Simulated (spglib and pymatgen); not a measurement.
K2Cu(PO3)4 structure problem

An unreduced description of a crystal follows.

```
K2Cu(PO3)4
1.0
    2.16636    -3.25118    10.36043
   -7.55593    -7.15917     3.77571
    8.24466    -0.34103    -0.34129
Cu K O P
2 4 24 8
Direct
  0.02825   0.91943   0.94513
  0.71565   0.73203   0.44513
  0.63895   0.16193   0.52193
  0.34225   0.74913   0.42303
  0.06745   0.52393   0.92303
  0.38135   0.91953   0.02193
  0.19175   0.35193   0.07213
  0.02115   0.02253   0.57213
  0.00275   0.47103   0.45983
  0.58385   0.57773   0.46403
  0.56415   0.29433   0.29093
  0.26655   0.64453   0.64233
  0.01905   0.84783   0.65973
  0.52205   0.68003   0.06473
  0.36155   0.27153   0.20513
  0.48445   0.99763   0.70473
  0.75255   0.22123   0.95983
  0.85505   0.80653   0.96403
  0.86585   0.88913   0.47243
  0.41565   0.36353   0.99963
  0.35665   0.34543   0.56473
  0.03425   0.94783   0.20473
  0.15805   0.09693   0.97243
  0.71805   0.82033   0.74443
  0.10525   0.17393   0.49963
  0.81725   0.22113   0.24443
  0.74475   0.61373   0.79093
  0.74355   0.66753   0.14233
  0.80775   0.32533   0.70513
  0.92945   0.43743   0.15973
  0.82555   0.69713   0.75653
  0.91545   0.97833   0.65323
  0.37435   0.40783   0.45463
  0.37835   0.23933   0.97733
  0.68195   0.34073   0.25653
  0.69455   0.58763   0.95463
  0.06645   0.32733   0.15323
  0.00335   0.11433   0.47733
```

Problem. What is the symmetry of this crystal? Give space group, standard cell and sites.

Solution. Monoclinic, point group m, Pearson symbol mS76; the primitive cell holds 38 atoms. Sites, in one of the equivalent choices of origin:

Space group Cc (No. 9); a = 10.9396 Å, b = 12.3755 Å, c = 8.2778 Å, α = 90.00°, β = 98.98°, γ = 90.00°

```
atom  site  symmetry       x       y       z
----  ----  --------  ------  ------  ------
K       4a         1  0.1692  0.6288  0.0996
K       4a         1  0.3639  0.1374  0.3901
Cu      4a         1  0.0310  0.1563  0.2464
P       4a         1  0.1500  0.0755  0.6925
P       4a         1  0.3499  0.1875  0.9164
P       4a         1  0.1935  0.3399  0.0809
P       4a         1  0.4128  0.4282  0.3214
O       4a         1  0.4267  0.5496  0.3371
O       4a         1  0.3785  0.3644  0.4603
O       4a         1  0.0367  0.1251  0.7725
O       4a         1  0.1333  0.0448  0.1656
O       4a         1  0.1710  0.1461  0.5537
O       4a         1  0.2655  0.0853  0.8424
O       4a         1  0.4195  0.1552  0.0779
O       4a         1  0.0984  0.4173  0.0008
O       4a         1  0.1641  0.2615  0.2098
O       4a         1  0.3135  0.4097  0.1572
O       4a         1  0.2437  0.7231  0.4318
O       4a         1  0.4184  0.2251  0.7808
```

Structure: Materials Project mp-6598, relaxed with DFT. Worked out with spglib and pymatgen to 0.01 Å.
